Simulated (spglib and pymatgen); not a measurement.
GdIn$_{5}$Rh in P4/mmm

```cif
data_GdIn5Rh
_chemical_formula_sum 'Gd1 In5 Rh1'
_space_group_name_H-M_alt 'P4/mmm'
_space_group_IT_number 123
_space_group_name_Hall '-P 4 2'
_cell_length_a 4.64585
_cell_length_b 4.64585
_cell_length_c 7.47232
_cell_angle_alpha 90.000
_cell_angle_beta 90.000
_cell_angle_gamma 90.000
loop_
_atom_site_label
_atom_site_type_symbol
_atom_site_symmetry_multiplicity
_atom_site_Wyckoff_symbol
_atom_site_fract_x
_atom_site_fract_y
_atom_site_fract_z
_atom_site_occupancy
Gd1 Gd 1 a 0.00000 0.00000 0.00000 1
In1 In 4 i 0.00000 0.50000 0.30213 1
In2 In 1 c 0.50000 0.50000 0.00000 1
Rh1 Rh 1 b 0.00000 0.00000 0.50000 1
```

Q: Decompose the zone-centre vibrations into irreducible representations and say which are IR or Raman active.

A: Point group 4/mmm, 7 atoms in the primitive cell, 21 modes. Γ = A1g + B1g + 2Eg + 4A2u + B2u + 5Eu. Acoustic: A2u + Eu. IR active: 3A2u + 4Eu. Raman active: A1g + B1g + 2Eg. Silent: B2u. (Labels as in phonopy's character tables, standard setting.)

Structure: Materials Project mp-1206181, relaxed with DFT. By spglib and pymatgen, symprec 0.01 Å.
